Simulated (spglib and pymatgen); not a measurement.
Simulated powder pattern, Co Kα, λ = 1.79026 Å (kinematic, ideal powder, no thermal factors, no anomalous dispersion; the 14 strongest lines at most, above 1 %, up to 2θ = 90°):

```csv
2θ (°),I/Imax (%)
23.01,33
25.29,100
32.00,42
39.78,29
41.85,15
48.01,16
51.94,12
53.11,24
58.01,8.9
63.83,28
66.90,9.6
80.75,7.5
82.11,13
82.95,7.1
```

Question: To which candidate does the pattern belong?
A. Li2MoF6, P4₂/mnm (No. 136), a = b = 4.6461 Å, c = 9.0665 Å, α = β = γ = 90.00°
B. Li2PdF6, P4₂/mnm (No. 136), a = b = 4.5930 Å, c = 8.9741 Å, α = β = γ = 90.00°
C. Li2CrF6, P2₁/c (No. 14), a = 4.5339 Å, b = 4.5405 Å, c = 9.8391 Å, α = γ = 90.00°, β = 116.95°
D. Li(Sn3Pd)2, P4/mbm (No. 127), a = b = 6.6851 Å, c = 8.7108 Å, α = β = γ = 90.00°

Answer: B, Li2PdF6, P4₂/mnm (No. 136), a = b = 4.5930 Å, c = 8.9741 Å, α = β = γ = 90.00°

Other candidates: Li(Sn3Pd)2, DFT-relaxed, Materials Project mp-569331; Li2MoF6, DFT-relaxed, Materials Project mp-22439; Li2CrF6, DFT-relaxed, Materials Project mp-555112.

Structure: Materials Project mp-13985, relaxed with DFT. Worked out with spglib and pymatgen to 0.01 Å.
